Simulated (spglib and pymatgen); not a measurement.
Space group I-4m2 (No. 119); a = 7.0830 Å, b = 7.0830 Å, c = 6.1776 Å, α = 90.00°, β = 90.00°, γ = 90.00°

```
atom  site  symmetry       x       y       z
----  ----  --------  ------  ------  ------
Ho      2a      -4m2  0.0000  0.0000  0.0000
Ho      2d      -4m2  0.5000  0.0000  0.2500
V       2b      -4m2  0.0000  0.0000  0.5000
P       2c      -4m2  0.0000  0.5000  0.2500
O       8i       .m.  0.0000  0.3277  0.0920
O       8i       .m.  0.1860  0.0000  0.3180
```

Decompose the zone-centre vibrations into irreducible representations and say which are IR or Raman active.

Point group -42m, 12 atoms in the primitive cell, 36 modes. Γ = 4A1 + 2A2 + 2B1 + 8B2 + 10E. Acoustic: B2 + E. IR active: 7B2 + 9E. Raman active: 4A1 + 2B1 + 7B2 + 9E. Silent: 2A2. (Labels as in phonopy's character tables, standard setting.)

Structure: Materials Project mp-1223991, relaxed with DFT. Analysis: spglib and pymatgen, 0.01 Å.
